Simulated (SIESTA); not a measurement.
SIESTA 5.4.2, DFT, PBE, numerical atomic orbitals DZP, PseudoDojo PBE standard norm-conserving (rewritten from UPF to PSML): Zn3CdSe4 (from the phase in space group 38, mp-1215531) (Zn3Se4Cd), 8 atoms. Basis and mesh were picked for this test and aren't claimed converged.

```
Property                                           Value
---------------------  ---------------------------------
cell                   4.14, 7.18, 7.18 Å; 70.5, 90, 90°
task                                                 scf
k mesh                                             4×2×2
PAO.BasisSize                                        DZP
PAO.EnergyShift                                  0.01 Ry
MeshCutoff                                        300 Ry
ElectronicTemperature                              300 K
MaxSCFIterations                                     200
SCF.DM.Tolerance                                  0.0001
Diag.ParallelOverK                                  true
SolutionMethod                          diagon (default)
Diag.Algorithm              Divide-and-Conquer (default)
SCF.H.Tolerance                       0.001 eV (default)
k-points                                              12
basis orbitals                                       148
electrons                                            144
real-space mesh                                 48×72×72
```

Settings of this run: SCF.Mixer.Method = linear, SCF.Mixer.Weight = 0.25, SCF.Mixer.History = 6, SCF.Mix = Hamiltonian, SCF.Mixer.Restart = 0, SCF.Mix.First = true; 2 ranks.

```
iteration   FreeEng (eV)     dDmax  dHmax (eV)
---------  -------------  --------  ----------
1          -34960.994206  1.053113   37.676772
2          -35020.922569  0.480855    6.478257
3          -35022.484036  0.107508    3.108432
4          -35022.752328  0.041796    1.555584
5          -35022.807375  0.017576    0.808782
6          -35022.820614  0.008120    0.438987
7          -35022.824455  0.005735    0.279772
8          -35022.825818  0.004048    0.209979
9          -35022.826392  0.002869    0.155299
10         -35022.826661  0.002046    0.114143
11         -35022.826795  0.001468    0.083719
12         -35022.826865  0.001060    0.061400
13         -35022.826901  0.000769    0.045068
14         -35022.826921  0.000560    0.033117
15         -35022.826931  0.000409    0.024364
16         -35022.826937  0.000300    0.017944
17         -35022.826940  0.000220    0.013228
18         -35022.826941  0.000162    0.009759
19         -35022.826942  0.000119    0.007205
20         -35022.826943  0.000088    0.005322
21         -35022.826943  0.000065    0.003933
22         -35022.826943  0.000048    0.002908
23         -35022.826943  0.000035    0.002151
24         -35022.826943  0.000026    0.001591
25         -35022.826943  0.000019    0.001177
26         -35022.826943  0.000014    0.000871
```

It converged after 26 SCF iterations.

Task: Which change of one setting makes this cycle converge in far fewer steps?

Result: Several could match; the one computed here: SCF.Mixer.Method = Broyden (10 SCF iterations), all else kept. The first change moves the result by: energy equal as printed, forces (largest component) 0.18 meV/Å, pressure 0.0010 GPa. Counts are of single runs.
